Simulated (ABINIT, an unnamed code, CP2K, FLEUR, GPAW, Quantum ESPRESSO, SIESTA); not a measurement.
**One structure in several programs: Hf₂Al₃Au (P1, 6 atoms in the cell)**

Self-consistent single point, at a second geometry (lattice scaled by 0.98). First geometry:

```
CELL_PARAMETERS angstrom
      2.64712     1.52832     4.24390
     -2.64712     1.52832     4.24390
      0.00000    -3.05663     4.24390
ATOMIC_POSITIONS crystal
  Hf 0.36873 0.38882 0.36780
  Hf 0.61972 0.61777 0.63432
  Al 0.46640 0.01534 0.00743
  Al 0.01212 0.49087 0.00192
  Al 0.02044 0.97366 0.51796
  Au 0.01258 0.01354 0.97057
```

Shared settings, as the unnamed code writes them: kpoints.mp_grid.grid = 4 4 4; scf.occupations.method = gaussian; scf.occupations.width = 0.2 eV. Potentials and cutoffs stand in the table.

```csv
code,model,ΔF from the first geometry (meV/atom),pressure (GPa),largest force (eV/Å),cutoff
Quantum ESPRESSO,"PBEsol, GBRV 1.5 ultrasoft (PBESOL) pseudopotentials",34.4,10.18,2.791,40 Ry
ABINIT,"PBEsol, norm-conserving pseudopotentials (PseudoDojo nc-sr-04 PBEsol standard)",35.2,10.66,2.811,76 Ry
GPAW,"PBEsol, GPAW PAW datasets PBEsol (made by gpaw-setup)",39.5,11.45,2.851,550 eV
unnamed code,"PBEsol, PAW files made with PBE",34.6,10.50,2.793,420 eV
FLEUR,"PBEsol, all-electron FLAPW (FLEUR), scalar-relativistic valence",–,–,2.885,Kmax 3.8 1/bohr
CP2K,"PBEsol, GPW, DZVP-MOLOPT-SR-GTH basis, GTH-PBE potentials (GTH_POTENTIALS)",49.1,13.04,2.891,grid 500 Ry
SIESTA,"GGA PBEsol, numerical atomic orbitals TZP, PseudoDojo PBEsol standard norm-conserving potentials (rewritten from UPF to PSML)",32.5,10.23,2.957,grid 350 Ry
```

Size of the force on each atom (eV/Å): Sizes of forces hide their directions.

| code | Hf1 | Hf2 | Al3 | Al4 | Al5 | Au6 |
|---|---|---|---|---|---|---|
| Quantum ESPRESSO | 0.642 | 0.785 | 2.791 | 1.521 | 1.755 | 1.816 |
| ABINIT | 0.645 | 0.791 | 2.811 | 1.535 | 1.762 | 1.828 |
| GPAW | 0.653 | 0.808 | 2.851 | 1.549 | 1.798 | 1.879 |
| unnamed code | 0.640 | 0.789 | 2.793 | 1.524 | 1.748 | 1.825 |
| FLEUR | 0.644 | 0.798 | 2.885 | 1.571 | 1.813 | 1.859 |
| CP2K | 0.669 | 0.832 | 2.891 | 1.557 | 1.838 | 1.949 |
| SIESTA | 0.623 | 0.778 | 2.957 | 1.610 | 1.812 | 1.896 |

A dash marks a value that a program does not give, or that is left out as unsure.

On the unnamed code's run: spin-orbit coupling is off.

The spread over the programs that give each value: ΔF from the first geometry within 16.6 meV/atom; pressure within 2.86 GPa; largest force within 0.166 eV/Å.

CP2K and SIESTA use small atom-centred bases, whose incompleteness enters pressures, forces and empty levels differently from a plane-wave cutoff. FLEUR treats all electrons, but the usual bases taken here (sphere radii, linearisation, local orbitals, empty states) were not tested for convergence, so the values are no reference for the others. The unnamed code's pressure is given at a fixed set of plane waves, as the other plane-wave codes print theirs; with its correction for the finite basis it is 10.54 GPa. In the pressure, CP2K (by 2.45) lies more than 1 GPa from the median of the plane-wave programs. In the force vectors, FLEUR (by 0.082), CP2K (by 0.123) and SIESTA (by 0.154) lie more than 0.08 eV/Å from the median of the plane-wave programs.

The starting cell comes from a database of computed structures (which also holds hypothetical and non-ambient phases and stackings), without a prior relaxation at this level. Its atoms were displaced at random from the sites of space group no. 166. For this run, on top of that: lattice scaled by 0.98.

Keys are those of the unnamed code.
